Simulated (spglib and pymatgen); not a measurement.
## YVO$_{4}$ structure problem

```cif
data_O16V4Y4
_chemical_formula_sum 'Y4 V4 O16'
_space_group_name_H-M_alt 'I41/amd :1'
_space_group_IT_number 141
_space_group_name_Hall 'I 4bw 2bw -1bw'
_cell_length_a 7.13470
_cell_length_b 7.13470
_cell_length_c 6.29670
_cell_angle_alpha 90.000
_cell_angle_beta 90.000
_cell_angle_gamma 90.000
loop_
_atom_site_label
_atom_site_type_symbol
_atom_site_symmetry_multiplicity
_atom_site_Wyckoff_symbol
_atom_site_fract_x
_atom_site_fract_y
_atom_site_fract_z
_atom_site_occupancy
Y1 Y 4 a 0.00000 0.00000 0.00000 1
V1 V 4 b 0.00000 0.00000 0.50000 1
O1 O 16 h 0.31539 0.00000 0.07545 1
```

**Question.** Treat the ions as point charges Y +3, V +5, O -2: what are the Madelung potentials and the lattice sum per formula unit?

**Answer.** Ewald energy -284.67 eV per YVO4 (-27467 kJ/mol). Potentials: Y (4a) -32.21 V, V (4b) -52.90 V, O (16h) 26.03 V (zero of potential: the cell average). This is the point-charge term alone, without repulsion, polarisation or covalency.

Structure: Materials Project mp-19133, relaxed with DFT. (spglib and pymatgen; tolerance 0.01 Å.)
